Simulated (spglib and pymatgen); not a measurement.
Total pair distribution g(r) of the ideal crystal, all pairs weighted alike, broadened by a Gaussian of σ = 0.08 Å:

(r (Å), g(r)): (1.7, 0.00); (1.8, 0.01); (1.9, 0.27); (2.0, 1.48); (2.1, 3.67); (2.2, 3.59); (2.3, 0.88); (2.4, 0.05); (2.5, 0.00); (2.6, 0.11); (2.7, 0.79); (2.8, 1.55); (2.9, 1.63); (3.0, 1.16); (3.1, 0.66); (3.2, 0.80); (3.3, 1.56); (3.4, 1.40); (3.5, 1.09); (3.6, 0.89); (3.7, 0.22); (3.8, 0.46); (3.9, 1.50); (4.0, 1.77); (4.1, 1.11); (4.2, 0.84); (4.3, 0.68); (4.4, 0.40); (4.5, 1.18); (4.6, 2.28); (4.7, 1.31); (4.8, 0.21); (4.9, 0.04); (5.0, 0.38); (5.1, 1.14); (5.2, 1.60); (5.3, 1.48); (5.4, 1.08); (5.5, 0.49); (5.6, 0.40); (5.7, 0.63); (5.8, 0.63); (5.9, 1.33); (6.0, 1.77)

### Question
Pick the candidate that matches the pair distribution.
(A) TaAs, I4₁md (No. 109), a = b = 3.4436 Å, c = 11.7359 Å, α = β = γ = 90.00°
(B) TaS2, Fmm2 (No. 42), a = 3.3435 Å, b = 22.8620 Å, c = 5.7915 Å, α = β = γ = 90.00°
(C) TaN, P-62m (No. 189), a = b = 5.2085 Å, c = 2.9148 Å, α = β = 90.00°, γ = 120.00°
(D) Ta3N5, Cmcm (No. 63), a = 3.8811 Å, b = 10.2770 Å, c = 10.3095 Å, α = β = γ = 90.00°

### Answer
C, TaN, P-62m (No. 189), a = b = 5.2085 Å, c = 2.9148 Å, α = β = 90.00°, γ = 120.00°

Other candidates: Ta3N5, DFT-relaxed, Materials Project mp-27488; TaAs, DFT-relaxed, Materials Project mp-1936; TaS2, DFT-relaxed, Materials Project mp-1411.

The structure is the DFT-relaxed one (GGA, GGA+U or r2SCAN) of Materials Project entry mp-1279. Analysis: spglib and pymatgen, 0.01 Å.
